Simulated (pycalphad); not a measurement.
Source of the numbers: pycalphad with the COST 507 light-alloy database (1999); pressure 1 atm. The data set is of 1999 and partly superseded. Phase fractions are per mole of atoms.

Question: Give the equilibrium state of Al-39.59Cu-0.5221Mg (wt.%) at 820 K.

Answer: LIQUID, fraction 0.726, with 34.0 Cu, 0.75 Mg wt.%; ALCU_THETA, fraction 0.274, with 52.4 Cu, no Mg wt.%.

Question: Give the equilibrium state of Al-39.59Cu-0.5221Mg (wt.%) at 480 K.

Answer: ALCU_THETA, fraction 0.633, with 54.0 Cu, no Mg wt.%; FCC_A1, fraction 0.340, with 0.12 Cu, 0.20 Mg wt.%; SPHASE, fraction 0.027, with 44.8 Cu, 17.1 Mg wt.%.

Database names, with the compositions (at.%) that they take in these runs: ALCU_THETA: Al 67 Cu 32; SPHASE: Al 50 Cu 25 Mg 25. FCC_A1 is fcc. An entry "none" or "no" means that the model of the phase leaves that element out.
